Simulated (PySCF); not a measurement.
Gas-phase reaction: 2 Se(CH₃)₂ = 2 H₂Se + C₄H₈ (cyclic)

Method: PySCF energies plus ideal-gas RRHO corrections (1 bar). † marks an energy on the PBE0/def2-TZVP geometry and frequencies. MP2 freezes the core. All species are closed-shell singlets. Se: all electrons, no relativistic terms. MP2 isn't extrapolated to the basis-set limit; its ΔH°(298 K) is 33.8 kJ in def2-SVP and 91.6 kJ in def2-TZVPP. The harmonic model lacks anharmonicity and excited electronic states, which grow with temperature; levels with a mode under 35 cm⁻¹ are left out. Internal rotation in Se(CH₃)₂ is treated as a harmonic vibration of one conformer, which makes the entropy rough.

```tsv
level	ΔE electronic, kJ	ΔH°(298 K), kJ	ΔS°(298 K), J/K	ΔG°(2500 K), kJ
HF/def2-TZVP†	91	64	101	-154
MP2/def2-SVP†	61	34	101	-184
PBE0/def2-QZVP†	103	76	101	-142
r2SCAN/def2-TZVP†	113	86	101	-132
ωB97M-V/def2-TZVP†	102	76	101	-142
```
ΔH° is lowest at MP2/def2-SVP† and highest at r2SCAN/def2-TZVP†. No reference value is set beside these.
